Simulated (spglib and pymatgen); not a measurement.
Cr₂(CN₂)₃: a form to analyse

Space group R-3c, hexagonal axes (No. 167); a = 5.5286 Å, b = 5.5286 Å, c = 28.1704 Å, α = 90.00°, β = 90.00°, γ = 120.00°

```csv
atom,site,symmetry,x,y,z
Cr,12c,3.,0.0000,0.0000,0.1650
C,18e,.2,0.3174,0.3174,0.7500
N,36f,1,0.3361,0.0492,0.2071
```

Question: List the spots of the zero-order Laue zone for the beam along [010].

Answer: one of each Friedel pair, out to 0.66 1/Å (kinematic intensities, thin crystal, no double diffraction; above 0.5 % of the strongest):

```tsv
hkl	g (1/Å)	d (Å)	I (%)
006	0.213	4.695	16
1 0 -2	0.221	4.533	35
104	0.253	3.960	25
1 0 -8	0.353	2.837	3.7
1 0 10	0.412	2.428	7.5
0 0 12	0.426	2.348	4.0
2 0 -4	0.441	2.267	3.4
208	0.505	1.980	13
1 0 -14	0.539	1.855	1.1
2 0 -10	0.548	1.824	18
1 0 16	0.605	1.652	3.9
300	0.627	1.596	100
0 0 18	0.639	1.565	0.9
2 0 14	0.649	1.540	8.3
306	0.662	1.511	3.5
3 0 -6	0.662	1.511	3.7
```

Structure: Materials Project mp-1190798, relaxed with DFT. Analysis: spglib and pymatgen, 0.01 Å.
